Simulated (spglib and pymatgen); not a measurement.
```yaml
crystal:
  lattice:
    - [6.73301, -2.03141, 0.00000]
    - [6.73301, 2.03141, 0.00000]
    - [-0.29316, 0.00000, 10.19427]
  atoms:
    - { symbol: Mn, position: [0.00000, 0.00000, 0.00000] }
    - { symbol: Mn, position: [0.00000, 0.00000, 0.50000] }
    - { symbol: Sb, position: [0.70744, 0.70744, 0.31687] }
    - { symbol: Sb, position: [0.29256, 0.29256, 0.68313] }
    - { symbol: Se, position: [0.07315, 0.07315, 0.25947] }
    - { symbol: Se, position: [0.92685, 0.92685, 0.74053] }
    - { symbol: Se, position: [0.36344, 0.36344, 0.44415] }
    - { symbol: Se, position: [0.63656, 0.63656, 0.55585] }
    - { symbol: I, position: [0.63343, 0.63343, 0.92520] }
    - { symbol: I, position: [0.36657, 0.36657, 0.07480] }
```

### Question
Give the reciprocal lattice vectors (with 2π) and the volume of the Brillouin zone.

### Answer
rows in 1/Å:
```
 0.4666  -1.5465   0.0134
 0.4666   1.5465   0.0134
 0.0000   0.0000   0.6163
```

Zone volume 0.8895 Å⁻³.

### Question
How many irreducible k-points remain of a Γ-centred 6×6×3 mesh, with time reversal?

### Answer
34 of 108.

Coordinates from mp-570268 of the Materials Project (computed, not measured). By spglib and pymatgen, symprec 0.01 Å.
